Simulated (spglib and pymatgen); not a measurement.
**Tb3Al2 in P4₂/mnm**

Space group P4₂/mnm (No. 136); a = 8.2379 Å, b = 8.2379 Å, c = 7.6507 Å, α = 90.00°, β = 90.00°, γ = 90.00°

```
atom  site  symmetry       x       y       z
----  ----  --------  ------  ------  ------
Tb      4f      m.2m  0.2969  0.2969  0.0000
Tb      4d      -4..  0.0000  0.5000  0.2500
Tb      4g      m.2m  0.3487  0.3487  0.5000
Al      8j       ..m  0.1172  0.1172  0.3077
```

The cell is strained by -3 % along [001]; perpendicular directions and fractional coordinates are kept.

Q: Which space group has the crystal after this change?

A: Tetragonal, point group 4/mmm (order 16, from 16), Pearson symbol tP20. Geometry alone; nothing is said of energy. Sites in one of the equivalent settings:

Space group P4₂/mnm (No. 136); a = 8.238 Å, b = 8.238 Å, c = 7.421 Å, α = 90.00°, β = 90.00°, γ = 90.00°

```tsv
atom	site	symmetry	x	y	z
Tb	4f	m.2m	0.2969	0.2969	0.0000
Tb	4d	-4..	0.0000	0.5000	0.2500
Tb	4g	m.2m	0.3487	0.3487	0.5000
Al	8j	..m	0.1172	0.1172	0.3077
```

Structure: Materials Project mp-980938, relaxed with DFT. By spglib and pymatgen, symprec 0.01 Å.
